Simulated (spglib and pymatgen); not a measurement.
```
CELL_PARAMETERS angstrom
     -2.20771    10.58488     3.82854
      2.20771   -10.58488     3.82854
      2.20771    10.58488    -3.82854
ATOMIC_POSITIONS crystal
  Y  0.46610 0.46610 0.00000
  Y  0.79790 0.46440 0.33350
  Y  0.13090 0.46440 0.66650
  Y  0.04830 0.54830 0.50000
  Y  0.71020 0.54290 0.16730
  Y  0.37560 0.54290 0.83270
  Ge 0.91110 0.84610 0.06500
  Ge 0.78110 0.84610 0.93500
  Ge 0.39670 0.16200 0.23470
  Ge 0.92730 0.16200 0.76530
  Ge 0.25050 0.84440 0.40610
  Ge 0.43830 0.84440 0.59390
  Pd 0.27810 0.17390 0.10420
  Pd 0.06970 0.17390 0.89580
  Pd 0.10010 0.83300 0.26710
  Pd 0.56590 0.83300 0.73290
  Pd 0.60490 0.17680 0.42810
  Pd 0.74870 0.17680 0.57190
```

Problem. Compute the reciprocal basis b1, b2, b3 (a_i·b_j = 2π δ_ij).

Solution. rows in 1/Å:
```
0.0000  0.2968  0.8206
1.4230  0.0000  0.8206
1.4230  0.2968  0.0000
```

Zone volume 0.6931 Å⁻³.

Problem. How many irreducible k-points remain of a Γ-centred 9×9×9 mesh, with time reversal?

Solution. 125 of 729.

Problem. Which high-symmetry points and path would a band plot use?

Solution. One answer among several that fit: the path of Hinuma et al. (seekpath, lattice type oI3): Γ–X, X–F_0, Σ_0–Γ, Γ–Λ_0, G_0–X, Γ–R, R–W, W–S, S–Γ, Γ–T, T–W.

| point | k1 | k2 | k3 |
|---|---|---|---|
| Γ | 0.0000 | 0.0000 | 0.0000 |
| X | 0.5000 | -0.5000 | 0.5000 |
| F_0 | 0.2609 | -0.2609 | 0.7391 |
| Σ_0 | -0.2609 | 0.2609 | 0.2609 |
| Λ_0 | 0.2827 | 0.2827 | -0.2827 |
| G_0 | 0.7173 | -0.2827 | 0.2827 |
| R | 0.0000 | 0.5000 | 0.0000 |
| W | 0.2500 | 0.2500 | 0.2500 |
| S | 0.5000 | 0.0000 | 0.0000 |
| T | 0.0000 | 0.0000 | 0.5000 |

Coordinates from mp-1190225 of the Materials Project (computed, not measured). (spglib and pymatgen; tolerance 0.01 Å.)
